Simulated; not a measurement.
# SnSO (1T monolayer (Janus)): the G0W0 gap against the k mesh

Aim: the G0W0 gap of SnSO (1T monolayer (Janus)) on a series of meshes, at fixed bands and cutoff.

Program: an electronic-structure code. Level of theory: G0W0 on PBE, plane waves, PAW; PAW set soft_1. Results are calculated unless marked as measured.

## Step 1: The structure

The cell holds 3 atoms: 1 Sn, 1 O and 1 S. Its edges and angles: a = 3.463 Å, b = 3.463 Å, c = 28.200 Å, α = 90.0°, β = 90.0°, γ = 120.0°. Vacuum lies along c.

The structure was relaxed with PBE. The runs that relaxed it are not among those shown. The Coulomb interaction is cut off across the vacuum.

## Step 2: The 3×3×1 mesh

Now the one-shot GW correction: screening in the RPA, then the self-energy of the levels asked for. This step takes PAW set soft_1 files.

Input file input.yaml:

```yaml
crystal:
  lattice:
    - [3.4627542036, 0.0, 0.0]
    - [-1.7313771018, 2.9988331074, 0.0]
    - [0.0, 0.0, 28.2]
  atoms:
    - { symbol: Sn, position: [0.0, 0.0, 0.5105366103] }
    - { symbol: O, position: [0.3333333333, 0.6666666667, 0.5439475184] }
    - { symbol: S, position: [0.6666666667, 0.3333333333, 0.4560524816] }
  periodic: [true, true, false]
kpoints:
  mp_grid: { grid: [3, 3, 1] }
hamiltonian:
  xc: pbe
  pseudopotentials: { kind: paw, paw: { folder: soft_1 } }
scf:
  occupations: { method: fixed }
gw:
  n_empty_bands: 263
  ecut_chi: 54.0
  qp_bands: [v2, c2]
  qp_kpoints: band_edges
  screening: { model: contour_deformation }
```

Run with:

```
> dft run input.yaml --threads 4 --pin off --max-ram 17510MiB --backend cpu --events-out ev --progress --plain --runs-dir out
```

Numbers of over 12 decimals in the logs are rounded to 6 here.

The log of the run:

```text
Engine: dft, aarch64-unknown-linux-gnu
Pseudopotentials: kind: paw
Pseudopotential: Sn, paw, valence charge 14, recommended cutoff 420 eV (normal), soft_1/Sn.paw
Pseudopotential: O, paw, valence charge 6, recommended cutoff 420 eV (normal), soft_1/O.paw
Pseudopotential: S, paw, valence charge 6, recommended cutoff 420 eV (normal), soft_1/S.paw
Functional definition: PBE
  parameter kappa = 0.804
  parameter beta = 0.066725
  exchange = pbe_x(kappa = kappa, mu = beta*pi^2/3)
  correlation = pbe_c(beta = beta)
Crystal: 3 atoms, lattice volume = 292.835 Å³
Basis set: ecut = 420 eV, 5741 PW (Γ)
Bands: 17, of which v1, the nominal top of the filled ones, is band 13 counted from 1 (12 counted from 0)
Symmetry: 6 space group operations
Space group: P3m1 (ITA 156), of the structure as read, at distance tolerance 6.6e-5 Å
k-points: 3 of 9 (time reversal used)
Non-local potential: Sn, projectors of the file, l = 0: 2, l = 1: 2, l = 2: 2, l = 3: 1
Non-local potential: O, projectors of the file, l = 0: 2, l = 1: 2, l = 2: 1
Non-local potential: S, projectors of the file, l = 0: 2, l = 1: 2, l = 2: 1
PAW form: soft (Blöchl's): semilocal exchange-correlation on the pseudo side does not see the compensation charge
PAW one-centre angular grid: Sn, 590 points (default); XC on 64 Gauss nodes
PAW one-centre angular grid: O, 110 points (default); XC on 64 Gauss nodes
PAW one-centre angular grid: S, 110 points (default); XC on 64 Gauss nodes
Initial density: superposition of atomic densities (neutral atoms: chi_scale 0, normalization atom)
Initial wavefunctions: pseudopotential atomic-orbital guess
Functional: x = pbe(κ = 0.804, μ = 0.219515), c = pbe(β = 0.066725)
SCF iter   1: F=—  HF=-7495.353726 eV  |F-HF|=—  |Δ(HF+E_count)|=         —  Δρ=4.71e-2  dr2=7.60e0  ethr=3.10e-3  ⟨swp⟩=7.7  Hψ=313  notcnv=0  defer=5
preconditioner: auto → none  [insulator: Δε(μ)=1.372 eV  Ē_g=17.096 eV  n_scr=16 (ndim 8)  ℏωp=11.1 eV  f_vac=0.778  ε∞_Penn≈1.4]
SCF iter   2: F=—  HF=-7495.027401 eV  |F-HF|=—  |Δ(HF+E_count)|=   3.26e-1  Δρ=5.60e-2  dr2=1.20e1  ethr=3.10e-3  ⟨swp⟩=6.0  Hψ=209  notcnv=0  defer=6
SCF iter   3: F=—  HF=-7493.791618 eV  |F-HF|=—  |Δ(HF+E_count)|=    1.24e0  Δρ=1.49e-2  dr2=3.44e0  ethr=3.10e-3  ⟨swp⟩=6.0  Hψ=184  notcnv=0  defer=5
SCF iter   4: F=—  HF=-7493.389256 eV  |F-HF|=—  |Δ(HF+E_count)|=   4.02e-1  Δρ=8.08e-3  dr2=2.09e-1  ethr=3.10e-3  ⟨swp⟩=4.3  Hψ=109  notcnv=0  defer=6
SCF iter   5: F=—  HF=-7493.360152 eV  |F-HF|=—  |Δ(HF+E_count)|=   2.91e-2  Δρ=3.12e-3  dr2=1.78e-2  ethr=8.05e-4  ⟨swp⟩=3.3  Hψ=114  notcnv=0  defer=6
SCF iter   6: F=—  HF=-7493.358550 eV  |F-HF|=—  |Δ(HF+E_count)|=   1.60e-3  Δρ=8.51e-4  dr2=3.08e-3  ethr=6.83e-5  ⟨swp⟩=3.7  Hψ=108  notcnv=0  defer=6
SCF iter   7: F=—  HF=-7493.358156 eV  |F-HF|=—  |Δ(HF+E_count)|=   3.94e-4  Δρ=1.46e-4  dr2=3.69e-5  ethr=1.18e-5  ⟨swp⟩=3.3  Hψ=104  notcnv=0  defer=6
SCF iter   8: F=—  HF=-7493.358177 eV  |F-HF|=—  |Δ(HF+E_count)|=   2.15e-5  Δρ=4.47e-5  dr2=4.31e-6  ethr=1.42e-7  ⟨swp⟩=3.7  Hψ=131  notcnv=0  defer=6
SCF iter   9: F=—  HF=-7493.358181 eV  |F-HF|=—  |Δ(HF+E_count)|=   3.55e-6  Δρ=9.32e-6  dr2=2.93e-7  ethr=1.66e-8  ⟨swp⟩=3.0  Hψ=110  notcnv=0  defer=6
SCF iter  10: F=-7493.358181 eV  HF=-7493.358181 eV  |F-HF|=1.53e-8  |Δ(HF+E_count)|=   7.88e-8  Δρ=1.58e-6  dr2=1.88e-8  ethr=3.85e-10  ⟨swp⟩=18.3  Hψ=365  notcnv=0
SCF 1 converged in 10 iterations: F = -7493.358181 eV  dr2 = 1.88e-8
[...]
NSCF: frozen V_eff on 3 k-points
G₀W₀ screening: q 1/3
[... further progress lines ...]
NSCF: frozen V_eff on 1 k-points
SCF converged after 10 iterations
Free energy (F): -7493.358181 eV
Harris-Foulkes:  -7493.358181 eV  (|F-HF|=1.53e-8)
Internal energy: -7493.358181 eV  (E = F + TS)
E sigma→0 (E₀):  -7493.358181 eV
Fermi energy:    -6.305449 eV
--- Per-component energies (eV) ---
  E_band       = -472.976343
  E_kinetic    = 442.170041
  E_local      = -36290.578029  (includes V_loc(G=0)·N_el)
  E_nonlocal   = 231.807418
  E_hartree    = 17888.206776
  E_xc         = -285.068475
  E_vxc        = -252.810553  (∫ρ·V_xc dr)
  E_paw        = -5143.215611  (= ΣΔE_a)
  E_vpaw       = -379.987016  (= ΣTr[D̂ρ^β])
  E_aug_tail   = 0.001017  (compensation charges beyond the density's cutoff)
  E_ewald      = 15663.318683
  E_smearing   = -0.000000  (= −TS)
  E_closure    = -0.000000  (closes the sum)
  Σ components = -7493.358181   (vs F -7493.358181, Δ=0.00e0)
--- Band table (eV) ---
  k-point 0: bands = [... 9 lower, -8.9353, -7.9096, -6.3054, -6.3054, -5.4762, -1.7322 (-1.7322°), -0.4360, -0.1984]
  k-point 1: bands = [... 9 lower, -9.7433, -8.7772, -7.5465, -6.8573, -4.0961, -1.7622, 0.2257, 1.2749]
  k-point 2: bands = [... 9 lower, -10.3341, -9.9484, -7.7361, -7.3199, -3.3812, -0.2971, 0.5980, 0.8278]
  ° read free of the cell's end (the report's vacuum.weakly_bound_levels)
--- G₀W₀: contour deformation, 7 samples at zero and on the imaginary axis and 1 off it, 9 q-points, 263 empty bands' worth ---
  eigenvalues of the whole cell's RPA ε∞ on this k-mesh (on a slab, of 1 + 4πα/V) = 1.1340, 3.3934, 3.3934; static W/v taken at q = 0 is 0.502696
  gw.qp_kpoints: band_edges: 2 of 3 stored k-points solved, in 1 pass; an edge of the gap read off the rows below is read off those points alone
    valence top: of the k-points left out ik 2 came nearest to being solved in a further pass, in band 13 (counted from 1, as in the quasiparticle table): it holds the edge there only if its correction is more favourable than any solved in that band by at least 0.991 eV; those differ by 0.024 eV
    conduction bottom: of the k-points left out ik 2 came nearest to being solved in a further pass, in band 14 (counted from 1, as in the quasiparticle table): it holds the edge there only if its correction is more favourable than any solved in that band by at least 2.095 eV; those differ by 0.236 eV
  `?` marks the rows in doubt; gw_qp.tsv's column doubts and the gw_qp event give each row's grounds
    ik  band        ε_KS         Σx   Σc(E_QP)       V_xc       Z   E_QP_lin       E_QP  E_QP is
     0    12     -6.3054   -19.1533     2.6554   -16.2218  0.6476    -6.5953    -6.5815  root
     0    13     -6.3054   -19.1533     2.6554   -16.2218  0.6476    -6.5953    -6.5815  root
     0    14     -5.4762   -10.5102    -3.1601   -14.1123  0.6835    -4.9894    -5.0341  root
     0    15     -1.7322    -8.9585    -4.2565   -13.8138  0.6819    -1.0177    -1.1334  root ?
     1    12     -7.5465   -22.0144     4.0923   -17.6683  0.6257    -7.8079    -7.8002  root
     1    13     -6.8573   -19.7869     2.9205   -16.6142  0.6400    -7.1202    -7.1095  root
     1    14     -4.0961   -12.3835    -3.6279   -16.6897  0.6686    -3.2310    -3.4178  root ?
     1    15     -1.7622    -7.8773    -4.1169   -12.5318  0.6858    -1.1455    -1.2245  root
```

It took 21 s on 4 threads of Arm Neoverse V1, shared host; peak memory 1.6 GiB; 77 s of CPU time.

Numbers from this step:

```
bands summed                                 : 276
plane waves in the screening matrix          : 261
q-points in the mesh                         : 9
G0W0 gap on the mesh                         : 1.547 eV
k of the valence top                         : 0, 0, 0
k of the conduction bottom                   : 0, 0, 0
starting gap on the mesh                     : 0.8293 eV
Z at the valence top                         : 0.6476
Z at the conduction bottom                   : 0.6835
least direct G0W0 gap on the computed points : 1.547 eV
```

The gap on the mesh goes from 0.83 eV to 1.55 eV, a correction of +0.72 eV. Between the two edge states, bare exchange in place of the xc potential would open the gap by 6.53 eV, and correlation takes back 5.82 eV.

## Step 3: The 6×6×1 mesh

A second mesh at equal bands and cutoff isolates the sampling error.

Changes to input.yaml since step 2:

```diff
@@ -11,3 +11,3 @@
 kpoints:
-  mp_grid: { grid: [3, 3, 1] }
+  mp_grid: { grid: [6, 6, 1] }
 hamiltonian:
```

The log of the run:

```text
[...]
Crystal: 3 atoms, lattice volume = 292.835 Å³
Basis set: ecut = 420 eV, 5741 PW (Γ)
Bands: 17, of which v1, the nominal top of the filled ones, is band 13 counted from 1 (12 counted from 0)
[... 1 set-up line left out ...]
[...]
k-points: 7 of 36 (time reversal used)
[...]
SCF iter   1: F=—  HF=-7495.525170 eV  |F-HF|=—  |Δ(HF+E_count)|=         —  Δρ=4.68e-2  dr2=7.50e0  ethr=3.10e-3  ⟨swp⟩=7.6  Hψ=748  notcnv=0  defer=14
[...]
SCF iter  11: F=-7493.581379 eV  HF=-7493.581379 eV  |F-HF|=1.39e-9  |Δ(HF+E_count)|=   2.19e-8  Δρ=8.20e-7  dr2=1.73e-9  ethr=3.85e-10  ⟨swp⟩=17.6  Hψ=920  notcnv=0
SCF 1 converged in 11 iterations: F = -7493.581379 eV  dr2 = 1.73e-9
[...]
NSCF: frozen V_eff on 7 k-points
G₀W₀ screening: q 1/7
[... further progress lines ...]
SCF converged after 11 iterations
Free energy (F): -7493.581379 eV
[...]
2    12     -7.6090   -22.0946     3.9168   -17.6714  0.6862    -8.1468    -8.1154  root
     2    13     -6.9280   -19.5189     2.4670   -16.6022  0.7085    -7.3997    -7.3776  root
     2    14     -4.1489   -12.4593    -2.9342   -16.7080  0.7364    -2.9481    -2.8344  root ?
     2    15     -1.8036    -8.0035    -3.4361   -12.5500  0.7512    -0.9025    -0.6931  root ?
     3    12     -7.5468   -21.0796     3.4824   -17.0756  0.6903    -8.1024    -8.0684  root
     3    13     -7.0594   -19.7349     2.5644   -16.7183  0.7062    -7.5347    -7.5116  root
     3    14     -4.5361   -12.0423    -2.7768   -16.0980  0.7433    -3.3846    -3.2572  root ?
     3    15     -1.4572    -7.8751    -3.5482   -12.5366  0.7571    -0.5447    -0.3439  root ?
     6    12     -7.8066   -22.7927     4.3661   -17.9133  0.6753    -8.3556    -8.3200  root
     6    13     -7.3797   -19.9936     2.7626   -16.7550  0.7013    -7.8821    -7.8558  root
     6    14     -3.4369   -13.2659    -3.2197   -17.9420  0.7190    -2.0522    -1.9804  root
     6    15     -0.3364    -8.6525    -3.7063   -13.5906  0.7594     0.7485     0.8953  root ?
[key lines of the parts left out:]
Fermi energy:    -6.376692 eV
```

Elapsed: 76 s, on 4 threads; peak memory 2.1 GiB.

Numbers from this step:

| Quantity | Value |
| --- | --- |
| bands summed | 276 |
| plane waves in the screening matrix | 261 |
| q-points in the mesh | 36 |
| G0W0 gap on the mesh | 2.323 eV |
| k of the valence top | 0, 0, 0 |
| k of the conduction bottom | 0, 0, 0 |
| starting gap on the mesh | 0.8549 eV |
| Z at the valence top | 0.7182 |
| Z at the conduction bottom | 0.7560 |
| least direct G0W0 gap on the computed points | 2.323 eV |

Against the run with 3×3×1 mesh, 263 empty bands, screening to 54 eV, PAW set soft_1 files, the gap moves by +0.78 eV, while the start moved by +0.03 eV.

## Step 4: The 9×9×1 mesh

Changes to input.yaml since step 3:

```diff
@@ -11,3 +11,3 @@
 kpoints:
-  mp_grid: { grid: [6, 6, 1] }
+  mp_grid: { grid: [9, 9, 1] }
 hamiltonian:
```

The log of the run:

```text
[...]
Crystal: 3 atoms, lattice volume = 292.835 Å³
Basis set: ecut = 420 eV, 5741 PW (Γ)
Bands: 17, of which v1, the nominal top of the filled ones, is band 13 counted from 1 (12 counted from 0)
[... 1 set-up line left out ...]
[...]
k-points: 12 of 81 (time reversal used)
[...]
1    15     -1.3962    -9.3574    -3.5729   -14.0419  0.7696    -0.3185    -0.2845  root
[...]
11    12     -7.8100   -22.8042     4.3250   -17.9168  0.6890    -8.4011    -8.3723  root
    11    13     -7.3839   -19.9988     2.7169   -16.7573  0.7168    -7.9280    -7.9085  root
    11    14     -3.4400   -13.2634    -3.2012   -17.9422  0.7349    -1.9940    -1.9623  root
    11    15     -0.3394    -8.6504    -3.7954   -13.5916  0.8103     0.8646     0.8064  root
[key lines of the parts left out:]
SCF converged after 10 iterations
Free energy (F): -7493.586030 eV
Fermi energy:    -6.382950 eV
```

Elapsed: 4.3 min, on 4 threads; peak memory 2 GiB.

This step gave:

```
bands summed                                 : 276
plane waves in the screening matrix          : 261
G0W0 gap on the mesh                         : 2.297 eV
k of the valence top                         : 0, 0, 0
k of the conduction bottom                   : 0, 0, 0
starting gap on the mesh                     : 0.8586 eV
least direct G0W0 gap on the computed points : 2.297 eV
```

Against the run with 6×6×1 mesh, 263 empty bands, screening to 54 eV, PAW set soft_1 files, the gap moves by −0.03 eV.

## Step 5: The meshes together

Times are wall times on 4 threads of Arm Neoverse V1, shared host, good to a factor of about two.

```tsv
mesh	points	irreducible	start (eV)	G0W0 (eV)	shift (eV)	mean of 1 + 4πα/V (set by the cell height)	time
3×3×1	9	3	0.829	1.547	+0.718	2.64	21 s
6×6×1	36	7	0.855	2.323	+1.468	1.93	76 s
9×9×1	81	12	0.859	2.297	+1.438	1.84	4.3 min
```

## Step 6: Outcome

```
3×3×1    : 1.547 eV (shift +0.718)
6×6×1    : 2.323 eV (shift +1.468)
9×9×1    : 2.297 eV (shift +1.438)
settings : PBE start, 263 empty bands, 54 eV
```

**Reading.** The shift is +0.72 eV on 3×3×1 and +1.44 eV on 9×9×1; the last step moves it by −0.030 eV. The mean of 1 + 4πα/V (set by the cell height) ranges from 1.84 to 2.64 and ends at 1.84; the coarsest mesh overstates it. From 9 to 81 points the time grows 12-fold. Bands and cutoff are modest here, so the values stand off the basis limit. The mesh in the plane is coarse for a sheet; gap and any exciton binding can still move on denser ones. The many-body steps are scalar-relativistic: spin-orbit coupling is not in them.

[Paths, hosts, dates, memory and timing lines, banners, echoed tables and standing remarks are left out of the program output.]

[Logs are printed without paths, hosts, clocks, repeated set-up lines and the standing remarks that a program may print on its own settings, such as how far it seeks lower states.]

[Runs of the session that timed out or met a known fault of the program may be left out.]

[Cells called generated may have been cut or substituted from an entry of the Crystallography Open Database or the Materials Project.]

[Hosts, paths, dates, database ids (printed as entryN), source tags and the programs' standing remarks are cut or masked in the printed files.]
